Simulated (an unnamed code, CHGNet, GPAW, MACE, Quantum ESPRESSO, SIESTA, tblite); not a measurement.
# Quantum ESPRESSO on RbB5H5 (P2_1/c) (88 atoms): settings against a plane-wave reference

Aim: run RbB5H5 (P2_1/c) (88 atoms) in Quantum ESPRESSO and see how near its forces come to a plane-wave reference.

Program: Quantum ESPRESSO 7.5. Level of theory: the method is named at each step. Results are calculated unless marked as measured.

### 1. Starting point

The cell holds 88 atoms: 8 Rb, 40 B and 40 H. Its edges and angles: a = 7.042 Å, b = 11.369 Å, c = 14.504 Å, α = 90.0°, β = 114.8°, γ = 90.0°. It derives from RbB5H5 (P2_1/c), repeated 1×1×1. RbB5H5, space group P2_1/c, structure from the Crystallography Open Database, 1 x 1 x 1 conventional cells; every coordinate displaced by a Gaussian of 0.02 Å; bonds to H set to neutron lengths (C-H 1.089, N-H 1.015, O-H 0.983, B-H 1.19 Å) where the listed ones are shorter. Then every atom was moved at random, 0.03 Å r.m.s. a Cartesian component (hydrogen 0.6 of that).

The yardstick, on the same geometry:

* method: Kohn-Sham DFT, PBE, PAW, plane waves (unnamed code); cutoff 420 eV, Γ point, fermi-dirac smearing of 0.05 eV; PAW set soft_2
* r.m.s. force component: 2.037 eV/Å
* longest force: 13.65 eV/Å
* pressure: 2.287 GPa
* gap (highest filled to lowest empty level): 3.174 eV
* SCF cycles: 9
* time: 14 s on 4 threads of Arm Neoverse N1, shared host
* CPU time: 52 s

### 2. PBE, sssp-1.3.0-efficiency, 45/360 Ry

Method: Kohn-Sham DFT, PBE, SSSP efficiency 1.3.0 pseudopotentials, plane waves.

File pw.in:

```
&control
  calculation = 'scf'
  pseudo_dir = './pseudo'
  outdir = './tmp'
  disk_io = 'none'
  tprnfor = .true.
  tstress = .true.
/
&system
  ibrav = 0
  nat = 88
  ntyp = 3
  ecutwfc = 45
  ecutrho = 360
  nosym = .true.
  occupations = 'smearing'
  smearing = 'fd'
  degauss = 0.003675
/
&electrons
  conv_thr = 4.4e-07
  electron_maxstep = 100
  mixing_beta = 0.2
  mixing_mode = 'local-TF'
  diagonalization = 'david'
/
ATOMIC_SPECIES
Rb 85.468 Rb.upf
B 10.810 B.upf
H 1.008 H.upf
CELL_PARAMETERS angstrom
7.04230 0.00000 0.00000
0.00000 11.36880 0.00000
-6.08516 0.00000 13.16563
ATOMIC_POSITIONS crystal
Rb 0.10220 0.03457 0.32998
Rb 0.89833 0.53940 0.16875
Rb 0.89461 0.96985 0.66790
Rb 0.10908 0.46769 0.82858
Rb 0.32123 0.86186 0.05674
Rb 0.67651 0.36339 0.44172
Rb 0.67658 0.13894 0.94461
Rb 0.32387 0.63716 0.55617
B 0.34423 0.08325 0.61440
B 0.65887 0.58389 0.88652
B 0.66451 0.91953 0.39089
B 0.34349 0.42090 0.11179
B 0.52363 0.20789 0.71973
B 0.47345 0.70185 0.77941
B 0.47985 0.79274 0.27761
B 0.52708 0.29059 0.22594
B 0.25502 0.15576 0.68811
B 0.75730 0.65180 0.81909
B 0.75601 0.84196 0.31483
B 0.24403 0.34499 0.18734
B 0.36710 0.18692 0.51782
B 0.63325 0.68149 0.97925
B 0.62905 0.81320 0.48483
B 0.37335 0.31516 0.01770
B 0.49905 0.30711 0.61997
B 0.49548 0.80750 0.87977
B 0.50574 0.68496 0.38139
B 0.50071 0.19223 0.11787
B 0.11708 0.16660 0.52982
B 0.87172 0.67133 0.96746
B 0.87783 0.82945 0.46428
B 0.13195 0.32937 0.03594
B 0.59607 0.15990 0.63211
B 0.41651 0.65119 0.87443
B 0.40553 0.84320 0.37116
B 0.59466 0.34173 0.12802
B 0.38903 0.31808 0.68920
B 0.60650 0.81422 0.81011
B 0.61007 0.68001 0.31542
B 0.39513 0.18034 0.19234
B 0.05807 0.26825 0.60019
B 0.93599 0.76424 0.89852
B 0.92165 0.72921 0.39266
B 0.05735 0.22448 0.09559
B 0.21252 0.32394 0.53703
B 0.78131 0.82335 0.95664
B 0.78502 0.67035 0.46185
B 0.22196 0.18023 0.04015
H 0.62590 0.17935 0.80928
H 0.37678 0.67817 0.69026
H 0.37855 0.81948 0.18932
H 0.62880 0.32244 0.30854
H 0.98080 0.10903 0.46825
H 0.01447 0.61109 0.03257
H 0.01228 0.89199 0.52866
H 0.97581 0.38971 0.96739
[... 28 atom lines left out ...]
H 0.90450 0.31002 0.59296
H 0.09897 0.80911 0.90533
H 0.09635 0.68980 0.40621
H 0.90860 0.18658 0.09675
K_POINTS gamma
```

Command:

```bash
> OMP_NUM_THREADS=1 mpirun -np 2 pw.x -in pw.in > output.txt
```

The log of the run:

```text
Program PWSCF
     gamma-point specific algorithms are used
     Parallelization info
     sticks:   dense  smooth     PW     G-vecs:    dense   smooth      PW
     Min        4099    2043    509               410197   145051   18111
     Max        4102    2044    512               410202   145054   18112
     Sum        8201    4087   1021               820399   290105   36223
     bravais-lattice index     =            0
     lattice parameter (alat)  =      13.3080  a.u.
     unit-cell volume          =    7113.2389 (a.u.)^3
     number of atoms/cell      =           88
     number of atomic types    =            3
     number of electrons       =       232.00
     number of Kohn-Sham states=          139
     kinetic-energy cutoff     =      45.0000  Ry
     charge density cutoff     =     360.0000  Ry
     scf convergence threshold =      4.4E-07
     mixing beta               =       0.2000
     number of iterations used =            8  local-TF  mixing
     Exchange-correlation= PBE
                           (   1   4   3   4   0   0   0)
     crystal axes: (cart. coord. in units of alat)
               a(1) = (   1.000000   0.000000   0.000000 )
               a(2) = (   0.000000   1.614359   0.000000 )
               a(3) = (  -0.864087   0.000000   1.869507 )
     reciprocal axes: (cart. coord. in units 2 pi/alat)
               b(1) = (  1.000000 -0.000000  0.462200 )
               b(2) = (  0.000000  0.619441 -0.000000 )
               b(3) = (  0.000000  0.000000  0.534900 )
     PseudoPot. # 1 for Rb:
     Pseudo is Norm-conserving, Zval =  9.0
     PseudoPot. # 2 for B :
     Pseudo is Ultrasoft + core correction, Zval =  3.0
     PseudoPot. # 3 for H :
     Pseudo is Ultrasoft, Zval =  1.0
     atomic species   valence    mass     pseudopotential
     Rb                9.00    85.46800     Rb( 1.00)
     B                 3.00    10.81000     B ( 1.00)
     H                 1.00     1.00800     H ( 1.00)
     No symmetry found
   Cartesian axes
     number of k points=     1  Fermi-Dirac smearing, width (Ry)=  0.0037
                       cart. coord. in units 2pi/alat
        k(    1) = (   0.0000000   0.0000000   0.0000000), wk =   2.0000000
     Dense  grid:   410200 G-vectors     FFT dimensions: (  81, 135, 180)
     Smooth grid:   145053 G-vectors     FFT dimensions: (  60,  96, 120)
     Initial potential from superposition of free atoms
     starting charge     231.7902, renormalised to     232.0000
     Starting wfcs are  240 randomized atomic wfcs
     Self-consistent Calculation
     iteration #  1     ecut=    45.00 Ry     beta= 0.20
     total energy              =    -696.70010660 Ry
     estimated scf accuracy    <       9.07505812 Ry
     iteration #  2     ecut=    45.00 Ry     beta= 0.20
     total energy              =    -692.86144706 Ry
     estimated scf accuracy    <       7.54099292 Ry
     iteration #  3     ecut=    45.00 Ry     beta= 0.20
     total energy              =    -694.18486573 Ry
     estimated scf accuracy    <       0.89276554 Ry
     iteration #  4     ecut=    45.00 Ry     beta= 0.20
     total energy              =    -693.74962078 Ry
     estimated scf accuracy    <       1.15430337 Ry
     iteration #  5     ecut=    45.00 Ry     beta= 0.20
     total energy              =    -693.99104972 Ry
     estimated scf accuracy    <       0.06948626 Ry
     iteration #  6     ecut=    45.00 Ry     beta= 0.20
     total energy              =    -693.98449112 Ry
     estimated scf accuracy    <       0.03395441 Ry
[...]
total energy              =    -693.98840599 Ry
[...]
iteration # 17     ecut=    45.00 Ry     beta= 0.20
     total energy              =    -693.98840599 Ry
     estimated scf accuracy    <       0.00000078 Ry
     iteration # 18     ecut=    45.00 Ry     beta= 0.20
     total energy              =    -693.98840597 Ry
     estimated scf accuracy    <       0.00000053 Ry
     iteration # 19     ecut=    45.00 Ry     beta= 0.20
     End of self-consistent calculation
          k = 0.0000 0.0000 0.0000 ( 18112 PWs)   bands (ev):
   -24.2652 -24.2297 -24.2187 -24.2072 -24.0010 -23.9894 -23.9300 -23.9221
   -11.3731 -11.1283 -10.9838 -10.9247  -9.1585  -9.1232  -9.0467  -9.0286
    -8.6765  -8.6264  -8.5915  -8.5733  -8.5423  -8.5313  -8.4698  -8.4606
    -8.4174  -8.4020  -8.3650  -8.3465  -8.3374  -8.3076  -8.2863  -8.2749
    -8.2573  -8.1926  -8.1883  -8.1310  -7.5419  -7.3940  -7.3488  -7.3111
    -6.9603  -6.7809  -6.6756  -6.6421  -6.4881  -6.4091  -6.3648  -6.3067
[...]
1.8893   1.8919   2.0236   2.0517   5.2329   5.3305   5.3581   5.4061
     5.4863   5.5176   5.6013   5.7230   5.9515   6.2486   6.2824   6.5432
     6.9589   6.9880   7.0513   7.2167   7.2562   7.2813   7.2972   7.3713
     7.4944   7.5058   7.5755
     the Fermi energy is     3.9704 ev
!    total energy              =    -693.98840568 Ry
     estimated scf accuracy    <       0.00000037 Ry
     smearing contrib. (-TS)   =      -0.00000000 Ry
     internal energy E=F+TS    =    -693.98840568 Ry
     The total energy is F=E-TS. E is the sum of the following terms:
     one-electron contribution =    -318.68125181 Ry
     hartree contribution      =     229.63684606 Ry
     xc contribution           =    -207.96752838 Ry
     ewald contribution        =    -396.97647156 Ry
     convergence has been achieved in  19 iterations
     Forces acting on atoms (cartesian axes, Ry/au):
     atom    1 type  1   force =    -0.02698417    0.06271419   -0.02701056
     atom    2 type  1   force =     0.02413698    0.05451265    0.03015535
     atom    3 type  1   force =     0.04021904   -0.09058898    0.02967556
     atom    4 type  1   force =    -0.04424198   -0.09540820   -0.03676082
     atom    5 type  1   force =     0.04210858    0.04769686   -0.06646459
     atom    6 type  1   force =    -0.04543002    0.04403971    0.06290199
[...]
atom   86 type  3   force =    -0.03840043   -0.03364863   -0.04432631
     atom   87 type  3   force =    -0.05182238    0.02897885   -0.05589668
     atom   88 type  3   force =    -0.02667850   -0.00348496    0.03002534
     Total force =     1.283842     Total SCF correction =     0.001221
     Computing stress (Cartesian axis) and pressure
          total   stress  (Ry/bohr**3)                   (kbar)     P=       20.92
   0.00021898  -0.00002325  -0.00019372           32.21       -3.42      -28.50
  -0.00002325   0.00011441   0.00002086           -3.42       16.83        3.07
  -0.00019372   0.00002086   0.00009333          -28.50        3.07       13.73
     Message from routine punch:
     Nothing written, as per user request (disk_io='none')
```

Hardware: 2 MPI ranks of Arm Neoverse N1, shared host.

Banners, paths, timers and routine set-up lines are dropped from the logs unmarked, and long logs keep their key lines alone; longer cuts are marked.

Numbers from this run, and their distance from the reference:

```yaml
r_m_s_force_component: 2.032 eV/Å
r_m_s_difference_of_force_components: 13.23 meV/Å
longest_difference_of_force_vectors: 60.9 meV/Å
force_difference_over_r_m_s_force: 0.6496 %
slope_of_forces_against_the_reference_s: 0.9973
correlation_of_force_components: 1
spacing_of_highest_filled_and_lowest_empty_level: 3.181 eV
gap_difference: 0.0069 eV
pressure: 2.092 GPa
pressure_difference: -0.195 GPa
```

Length of the force difference by element (eV/Å):

```csv
element,atoms,mean,most
B,40,0.021,0.061
H,40,0.020,0.039
Rb,8,0.015,0.019
```

Levels nearest the highest filled one (eV from it): -1.63, -1.57, -1.46, -1.36, -0.70, -0.60, -0.58, -0.37, -0.16, -0.16, -0.03, 0.00, 3.18, 3.28, 3.31, 3.35, 3.43, 3.47, 3.55, 3.67, 3.90, 4.20, 4.23, 4.49.

The surroundings of Rb3, one of the 8 Rb atoms, nearest first, numbered as they follow in the input and with coordinates relative to it.

```csv
atom,x,y,z,distance (Å),Fx,Fy,Fz (eV/Å)
Rb3,0.00,0.00,0.00,0.00,1.03,-2.33,0.76
H77,-0.77,1.71,-0.47,1.94,-1.38,2.16,-0.53
H57,1.54,1.58,0.90,2.39,0.62,0.38,0.60
H63,-1.22,-1.79,-1.34,2.55,-0.38,0.15,0.74
H55,1.68,-0.89,-1.83,2.64,0.09,-0.68,-0.54
H66,-2.24,-0.87,1.15,2.66,-1.60,-1.30,0.98
B33,-1.88,2.16,-0.47,2.91,-0.82,0.13,-2.09
B23,-0.76,-1.78,-2.41,3.09,1.34,-1.34,-3.10
B17,2.42,2.11,0.27,3.22,-1.60,2.53,-2.50
B31,1.12,-1.60,-2.68,3.32,-0.79,0.98,0.08
```

Forces lie 0.65 % from the reference's.

### 3. PBE, gbrv-1.5, 40/200 Ry

Method: Kohn-Sham DFT, PBE, GBRV 1.5 ultrasoft pseudopotentials, plane waves.

The pseudopotential files are exchanged too: ./pseudo now holds the set gbrv-pbe-1.5.

Edit pw.in of step 2 so:

```diff
@@ -12,4 +12,4 @@
   ntyp = 3
-  ecutwfc = 45
-  ecutrho = 360
+  ecutwfc = 40
+  ecutrho = 200
   nosym = .true.
```

The log of the run:

```text
[banner, memory and clock lines left out]
Program PWSCF
     gamma-point specific algorithms are used
[... lines left out ...]
     total energy              =    -728.01824900 Ry
[... lines left out ...]
     c_bands:  1 eigenvalues not converged
[... lines left out ...]
     total energy              =    -727.83692535 Ry
[... lines left out ...]
     total energy              =    -727.83692476 Ry
[... lines left out ...]
     the Fermi energy is     3.9976 ev
!    total energy              =    -727.83692482 Ry
[... lines left out ...]
     The total energy is F=E-TS. E is the sum of the following terms:
[... lines left out ...]
     convergence has been achieved in  17 iterations
[... lines left out ...]
     atom    1 type  1   force =    -0.02677813    0.06210414   -0.02685627
     atom    2 type  1   force =     0.02396407    0.05404527    0.02989338
     atom    3 type  1   force =     0.03988809   -0.08977675    0.02945656
[...]
atom   87 type  3   force =    -0.05083428    0.02851672   -0.05542479
     atom   88 type  3   force =    -0.02850865   -0.00430430    0.02973638
     Total force =     1.283349     Total SCF correction =     0.001065
     Computing stress (Cartesian axis) and pressure
     negative rho (up, down):  5.793E-01 0.000E+00
          total   stress  (Ry/bohr**3)                   (kbar)     P=       22.27
   0.00022920  -0.00002313  -0.00019437           33.72       -3.40      -28.59
  -0.00002313   0.00012395   0.00002082           -3.40       18.23        3.06
  -0.00019437   0.00002082   0.00010104          -28.59        3.06       14.86
     Message from routine punch:
     Nothing written, as per user request (disk_io='none')
```

Compared with the plane-wave run:

```
r.m.s. force component                           : 2.031 eV/Å
r.m.s. difference of force components            : 20.09 meV/Å
longest difference of force vectors              : 74.67 meV/Å
force difference over r.m.s. force               : 0.986 %
slope of forces against the reference's          : 0.9969
correlation of force components                  : 1
gap (highest filled to lowest empty level) : 3.182 eV
gap difference                                   : 0.0072 eV
pressure                                         : 2.227 GPa
pressure difference                              : -0.0603 GPa
```

Against the first run (0.65 %), the force difference from the reference is 0.99 %.

The difference per atom is largest on B (0.046 eV/Å on average, against 0.018 on H).

### 4. PBE, sg15-1.2, 60/240 Ry

Method: Kohn-Sham DFT, PBE, SG15 1.2 norm-conserving pseudopotentials, plane waves.

The pseudopotential files are exchanged too: ./pseudo now holds the set sg15-pbe-1.2.

Edit pw.in of step 3 so:

```diff
@@ -12,4 +12,4 @@
   ntyp = 3
-  ecutwfc = 40
-  ecutrho = 200
+  ecutwfc = 60
+  ecutrho = 240
   nosym = .true.
```

The log of the run:

```text
[banner, memory and clock lines left out]
Program PWSCF
     gamma-point specific algorithms are used
     bravais-lattice index     =            0
     lattice parameter (alat)  =      13.3080  a.u.
     unit-cell volume          =    7113.2389 (a.u.)^3
[... lines left out ...]
     total energy              =    -667.45966858 Ry
[... lines left out ...]
     total energy              =    -664.33150318 Ry
[... lines left out ...]
     total energy              =    -665.22868498 Ry
[... lines left out ...]
     c_bands:  1 eigenvalues not converged
[... lines left out ...]
     total energy              =    -665.12135558 Ry
[... lines left out ...]
     total energy              =    -665.12135571 Ry
[... lines left out ...]
     the Fermi energy is     3.9510 ev
!    total energy              =    -665.12135540 Ry
     estimated scf accuracy    <       0.00000043 Ry
     smearing contrib. (-TS)   =      -0.00000000 Ry
     internal energy E=F+TS    =    -665.12135540 Ry
     The total energy is F=E-TS. E is the sum of the following terms:
     one-electron contribution =    -321.80044203 Ry
     hartree contribution      =     229.72397479 Ry
     xc contribution           =    -176.06841660 Ry
     ewald contribution        =    -396.97647156 Ry
     convergence has been achieved in  19 iterations
     Forces acting on atoms (cartesian axes, Ry/au):
     atom    1 type  1   force =    -0.02698270    0.06267853   -0.02684218
     atom    2 type  1   force =     0.02412017    0.05449455    0.02996935
     atom    3 type  1   force =     0.04018773   -0.09051717    0.02950607
[...]
atom   87 type  3   force =    -0.05349707    0.02955396   -0.05632706
     atom   88 type  3   force =    -0.02362223   -0.00226802    0.03018288
     Total force =     1.268143     Total SCF correction =     0.001333
     Computing stress (Cartesian axis) and pressure
          total   stress  (Ry/bohr**3)                   (kbar)     P=       15.59
   0.00017469  -0.00002346  -0.00018703           25.70       -3.45      -27.51
  -0.00002346   0.00008159   0.00002069           -3.45       12.00        3.04
  -0.00018703   0.00002069   0.00006171          -27.51        3.04        9.08
     Message from routine punch:
     Nothing written, as per user request (disk_io='none')
```

Against the reference:

```
r.m.s. force component                           : 2.007 eV/Å
r.m.s. difference of force components            : 55.44 meV/Å
longest difference of force vectors              : 319 meV/Å
force difference over r.m.s. force               : 2.722 %
slope of forces against the reference's          : 0.9849
correlation of force components                  : 0.9997
gap (highest filled to lowest empty level) : 3.194 eV
gap difference                                   : 0.0198 eV
pressure                                         : 1.559 GPa
pressure difference                              : -0.728 GPa
```

This is a coarse setting, run to see what it loses.

Against the first run (0.65 %), the force difference from the reference is 2.7 %.

### 5. The ladder

Differences are against the plane-wave reference, forces as r.m.s. over components; share is that over the reference's r.m.s. force, slope the least-squares factor from reference forces to these. Total energies of different programs have different zeros and aren't compared.

```csv
run,"Δ force, r.m.s. (meV/Å)",share (%),slope,Δ pressure (GPa),Δ gap (eV),cores,CPU time,memory (GiB)
reference,-,-,-,-,-,4,52 s,1.0
"QE PBE, sssp-1.3.0-efficiency, 45/360 Ry",13.2,0.650,0.997,-0.195,0.0069,2,-,-
"QE PBE, gbrv-1.5, 40/200 Ry",20.1,0.986,0.997,-0.0603,0.0072,2,-,-
"QE PBE, sg15-1.2, 60/240 Ry (coarse)",55.4,2.72,0.985,-0.728,0.0198,2,-,-
```

Rows marked coarse were listed beforehand as settings not expected to be converged; some can still land near the reference.

CPU time is summed over cores on a shared host, where runs went side by side, so it is rough.

### 6. Results

```json
{
 "nearest in forces": "QE PBE, sssp-1.3.0-efficiency, 45/360 Ry, 0.65 %"
}
```

**Reading.** PBE on plane waves or a grid with other potentials, cutoffs or grids, coarse settings apart, differs from the reference by 0.65 % (QE PBE, sssp-1.3.0-efficiency, 45/360 Ry) to 0.99 % (QE PBE, gbrv-1.5, 40/200 Ry) of the r.m.s. force; this holds the reference's own error, so differences of a few per cent don't tell which side is nearer the exact PBE result (QE's 45 Ry are 612 eV, against the reference's 420 eV). Runs with settings chosen to be coarse differ by 2.7 % (QE PBE, sg15-1.2, 60/240 Ry), their programs' other errors included. At the same functional, gaps differ from the reference's 3.17 eV by between +0.01 and +0.02 eV. These are spacings on the run's k-points, which needn't hold the band edges. The published positions, changed by the recipe (random displacements or longer bonds to H), lie far from the minimum at this level of theory. The reference's pressure of 2.3 GPa belongs to a cell and atoms that aren't relaxed at this level. The electronic-structure runs sample only Γ, in a cell whose shortest periodic width is 6 Å.

[Also dropped from logs without a mark: logging warnings of Python, and SIESTA's first energy breakdown and zero terms.]

[Logs are printed without paths, hosts, clocks, repeated set-up lines and the standing remarks that a program may print on its own settings, such as how far it seeks lower states.]

[Hosts, paths, dates, database ids (printed as entryN), source tags and the programs' standing remarks are cut or masked in the printed files.]
